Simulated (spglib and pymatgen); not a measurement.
Space group Cmcm (No. 63); a = 4.1034 Å, b = 16.2407 Å, c = 4.0073 Å, α = 90.00°, β = 90.00°, γ = 90.00°

| atom | site | symmetry | x | y | z |
|---|---|---|---|---|---|
| Sm | 4c | m2m | 0.0000 | 0.1078 | 0.7500 |
| Co | 4c | m2m | 0.0000 | 0.6810 | 0.2500 |
| Si | 4c | m2m | 0.0000 | 0.2501 | 0.2500 |
| Si | 4c | m2m | 0.0000 | 0.5438 | 0.2500 |

Problem. Which lines does a powder of this crystal give with Cu Kα1 radiation (λ = 1.54056 Å)?

Solution. Simulated powder pattern, Cu Kα1, λ = 1.54056 Å (kinematic, ideal powder, no thermal factors, no anomalous dispersion; the 30 strongest lines at most, above 1 %, up to 2θ = 90°):

| 2θ (°) | d (Å) | I/Imax (%) | hkl |
|---|---|---|---|
| 21.87 | 4.060 | 31 | (040) |
| 22.33 | 3.978 | 21 | (110) |
| 24.75 | 3.594 | 30 | (021) |
| 31.34 | 2.852 | 24 | (041) |
| 31.67 | 2.823 | 81 | (111) |
| 35.21 | 2.547 | 74 | (150) |
| 35.40 | 2.534 | 100 | (131) |
| 40.17 | 2.243 | 41 | (061) |
| 42.00 | 2.149 | 11 | (151) |
| 44.10 | 2.052 | 35 | (200) |
| 45.22 | 2.004 | 32 | (002) |
| 49.75 | 1.831 | 7.5 | (240) |
| 50.34 | 1.811 | 16 | (081) |
| 50.77 | 1.797 | 7.1 | (042) |
| 51.23 | 1.782 | 9.1 | (221) |
| 55.09 | 1.666 | 9.4 | (241) |
| 55.59 | 1.652 | 21 | (190) |
| 58.57 | 1.575 | 33 | (152) |
| 61.17 | 1.514 | 23 | (261) |
| 65.01 | 1.433 | 21 | (202) |
| 69.13 | 1.358 | 12 | (281) |
| 69.48 | 1.352 | 5.4 | (242) |
| 71.87 | 1.313 | 12 | (1 11 1) |
| 73.30 | 1.290 | 6.7 | (311) |
| 74.36 | 1.275 | 18 | (192) |
| 74.93 | 1.266 | 6.3 | (113) |
| 75.33 | 1.261 | 7.7 | (350) |
| 75.44 | 1.259 | 11 | (331) |
| 77.06 | 1.237 | 10 | (133) |
| 89.92 | 1.090 | 5.7 | (390) |

Coordinates from mp-13478 of the Materials Project (computed, not measured). (spglib and pymatgen; tolerance 0.01 Å.)
